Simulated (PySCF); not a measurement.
Gas-phase reaction: TiF₄ + 2 FO = TiO₂ + 3 F₂

Energies from PySCF, thermal terms from the rigid-rotor harmonic-oscillator model, ideal gas at 1 bar. † marks an energy on the PBE0/def2-TZVP geometry and frequencies; other levels use their own. Open shells (unrestricted): FO (multiplicity 2, electronic degeneracy 4); the rest are closed-shell singlets. Spin-orbit splitting is ignored; it lowers the true energy and changes the entropy of FO. B3LYP is the form with VWN-RPA correlation. The harmonic model lacks anharmonicity and excited electronic states, which grow with temperature; levels with a mode under 35 cm⁻¹ are left out.

```csv
level,"ΔE electronic, kJ","ΔH°(298 K), kJ","ΔS°(298 K), J/K","ΔG°(1000 K), kJ"
B3LYP/def2-TZVP†,1097,1094,124,976
BLYP/def2-TZVP†,1041,1038,124,920
PBE/def2-SVP,1053,1049,124,930
PBE0/def2-QZVP†,1112,1109,124,991
LDA/def2-TZVP†,1044,1041,124,923
ωB97X-V/def2-TZVP†,1115,1112,124,994
```
ΔH° is lowest at BLYP/def2-TZVP† and highest at ωB97X-V/def2-TZVP†. No reference value is set beside these.
